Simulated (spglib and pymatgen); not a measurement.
Simulated powder pattern, Fe Kα, λ = 1.93735 Å (kinematic, ideal powder, no thermal factors, no anomalous dispersion; the 14 strongest lines at most, above 1 %, up to 2θ = 90°):

| 2θ (°) | I/Imax (%) |
|---|---|
| 22.81 | 1.0 |
| 26.40 | 1.7 |
| 37.68 | 100 |
| 44.50 | 1.2 |
| 54.34 | 28 |
| 68.01 | 39 |
| 80.45 | 18 |

### Question
To which candidate does the pattern belong?
(A) Ba2InSbO6, Fm-3m (No. 225), a = b = c = 8.3950 Å, α = β = γ = 90.00°
(B) Ba2SmSbO6, Fm-3m (No. 225), a = b = c = 8.6233 Å, α = β = γ = 90.00°
(C) BaEr2CoO5, Immm (No. 71), a = 3.6590 Å, b = 5.7151 Å, c = 11.4802 Å, α = β = γ = 90.00°
(D) Ba2ErSbO6, Fm-3m (No. 225), a = b = c = 8.4853 Å, α = β = γ = 90.00°

### Answer
D, Ba2ErSbO6, Fm-3m (No. 225), a = b = c = 8.4853 Å, α = β = γ = 90.00°

Other candidates: Ba2SmSbO6, DFT-relaxed, Materials Project mp-6037; Ba2InSbO6, DFT-relaxed, Materials Project mp-1206536; BaEr2CoO5, DFT-relaxed, Materials Project mp-18746.

Coordinates from mp-6231 of the Materials Project (computed, not measured). By spglib and pymatgen, symprec 0.01 Å.
